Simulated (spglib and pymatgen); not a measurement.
**BaZnBO₃F: one structure**

Space group P-6 (No. 174); a = b = 5.127 Å, c = 4.364 Å, α = β = 90.00°, γ = 120.00°

| atom | site | symmetry | x | y | z |
|---|---|---|---|---|---|
| Ba | 1b | -6.. | 0.0000 | 0.0000 | 0.5000 |
| Zn | 1c | -6.. | 0.3333 | 0.6667 | 0.0000 |
| B | 1e | -6.. | 0.6667 | 0.3333 | 0.0000 |
| O | 3j | m.. | 0.3845 | 0.3090 | 0.0000 |
| F | 1d | -6.. | 0.3333 | 0.6667 | 0.5000 |

Task: Which reflections appear in the electron diffraction pattern down [010]?

Result: one of each Friedel pair, out to 0.82 1/Å (kinematic intensities, thin crystal, no double diffraction; above 0.5 % of the strongest):

```csv
hkl,g (1/Å),d (Å),I (%)
100,0.225,4.440,18
101,0.321,3.112,47
1 0 -1,0.321,3.112,47
200,0.450,2.220,12
002,0.458,2.182,100
201,0.505,1.979,21
2 0 -1,0.505,1.979,21
102,0.511,1.958,4.2
1 0 -2,0.511,1.958,4.2
202,0.643,1.556,6.8
2 0 -2,0.643,1.556,6.8
300,0.676,1.480,37
103,0.723,1.382,9.8
1 0 -3,0.723,1.382,9.8
302,0.816,1.225,23
3 0 -2,0.816,1.225,23
```

Coordinates from mp-1077866 of the Materials Project (computed, not measured). Worked out with spglib and pymatgen to 0.01 Å.
